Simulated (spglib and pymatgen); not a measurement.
The cell below is in an arbitrary setting: basis, origin, orientation and order of atoms are not standard.

```yaml
crystal:
  lattice:
    - [14.48411, 5.69577, -10.18008]
    - [2.47222, -2.50823, 0.82832]
    - [9.45219, 3.63392, -17.20729]
  atoms:
    - { symbol: Ho, position: [0.00390, 0.55809, 0.38646] }
    - { symbol: Ho, position: [0.01288, 0.54911, 0.73964] }
    - { symbol: Ho, position: [0.56398, 0.99801, 0.88646] }
    - { symbol: Ho, position: [0.07472, 0.48727, 0.51356] }
    - { symbol: Ho, position: [0.08370, 0.47829, 0.86674] }
    - { symbol: Ho, position: [0.84864, 0.71335, 0.23964] }
    - { symbol: Ho, position: [0.54380, 0.01819, 0.12660] }
    - { symbol: Ho, position: [0.23896, 0.32303, 0.01356] }
    - { symbol: Ho, position: [0.54380, 0.01819, 0.62660] }
    - { symbol: Ho, position: [0.52362, 0.03837, 0.36674] }
    - { symbol: In, position: [0.61166, 0.45033, 0.70770] }
    - { symbol: In, position: [0.90013, 0.16186, 0.33937] }
    - { symbol: In, position: [0.77386, 0.28813, 0.04550] }
    - { symbol: In, position: [0.18747, 0.87452, 0.91383] }
    - { symbol: In, position: [0.47594, 0.58605, 0.54550] }
    - { symbol: In, position: [0.32567, 0.73632, 0.41383] }
    - { symbol: In, position: [0.76193, 0.30006, 0.83937] }
    - { symbol: In, position: [0.31374, 0.74825, 0.20770] }
    - { symbol: Pd, position: [0.26480, 0.79719, 0.10180] }
    - { symbol: Pd, position: [0.21520, 0.84679, 0.65140] }
    - { symbol: Pd, position: [0.87240, 0.18959, 0.60180] }
    - { symbol: Pd, position: [0.82280, 0.23919, 0.15140] }
```

Task: Find the space group, the conventional cell and the occupied Wyckoff positions.

Result: Orthorhombic, point group mmm, Pearson symbol oP22; the primitive cell holds 22 atoms. Sites, in one of the equivalent choices of origin:

Space group Pbam (No. 55); a = 8.116 Å, b = 18.242 Å, c = 3.618 Å, α = β = γ = 90.00°

```json
[
 {"atom": "Ho", "site": "2a", "symmetry": "..2/m", "x": "0.0000", "y": "0.0000", "z": "0.0000"},
 {"atom": "Ho", "site": "4g", "symmetry": "..m", "x": "0.2401", "y": "0.2200", "z": "0.0000"},
 {"atom": "Ho", "site": "4g", "symmetry": "..m", "x": "0.1130", "y": "0.4179", "z": "0.0000"},
 {"atom": "In", "site": "4h", "symmetry": "..m", "x": "0.2872", "y": "0.0691", "z": "0.5000"},
 {"atom": "In", "site": "4h", "symmetry": "..m", "x": "0.4189", "y": "0.3510", "z": "0.5000"},
 {"atom": "Pd", "site": "4h", "symmetry": "..m", "x": "0.0248", "y": "0.3038", "z": "0.5000"}
]
```

Structure: Materials Project mp-1191114, relaxed with DFT. Analysis: spglib and pymatgen, 0.01 Å.
